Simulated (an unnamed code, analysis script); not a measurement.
Computed results, one entry a study.

Free-standing square Re monolayer, spacing 3.069 Å: E(q) by the generalised Bloch theorem. The cell holds 1 atom: 1 Re. Cell: a = 3.069 Å, b = 3.069 Å, c = 14.000 Å, α = 90.0°, β = 90.0°, γ = 90.0°. An idealised lattice of chosen spacing, in vacuum. Vacuum lies along c. The calculation used PBE, PAW set soft_1; spin spirals by the generalised Bloch theorem, no spin–orbit coupling (and 2 further levels or steps) in the unnamed code and analysis script 1, with cutoff 420 eV, 20×20×1 k-mesh, Fermi-Dirac occupations, smearing width 0.1 eV, cone angle 90 °, wavevectors 11, starting moments 1.56 μB in one of its runs. The lowest point of the path is q = (0.5, 0.5, 0), -444 meV a magnetic atom from q = 0 and the highest point is 0 meV a magnetic atom. The state at q = (0.5, 0.5, 0) lies 444 meV a magnetic atom below the ferromagnetic start, so that start is not the lowest state; a flat spiral with q made of halves, on one magnetic atom a cell, is a collinear order of a doubled cell. The moments change by at most 81 % from their size at q = 0, so they are itinerant and a model of rigid spins is rough. No spin model is given, since the moments change too much along the path. The cell was taken as built, with atoms unrelaxed. In doubt: the program's search for lower states was switched off, so a lower magnetic state than those reached may exist.

Measured cost of this study's runs, whether or not they are used above (unnamed code, Re, 1 atom, cutoff 420 eV), on shared hosts:

| run | level | k-mesh | hardware | runs | wall time |
| --- | --- | --- | --- | --- | --- |
| SCF | PBE, spin-polarised | 6×6×1 | 4 threads of Arm Neoverse V2 | 1 | 0.82 s |
| SCF, from a saved state | PBE, spin-polarised | 18×18×1 | 4 threads of Arm Neoverse V2 | 1 | 2.1 s |
| SCF, from a saved state | PBE, spin spiral | 20×20×1 | 1 thread of Arm Neoverse V2 | 11 | 29 s to 2.3 min each |

Each time is that of one step. Some steps read the files of earlier runs, which need not all be listed here.

[Hosts, paths, dates, database ids (printed as entryN), source tags and the programs' standing remarks are cut or masked in the printed files.]
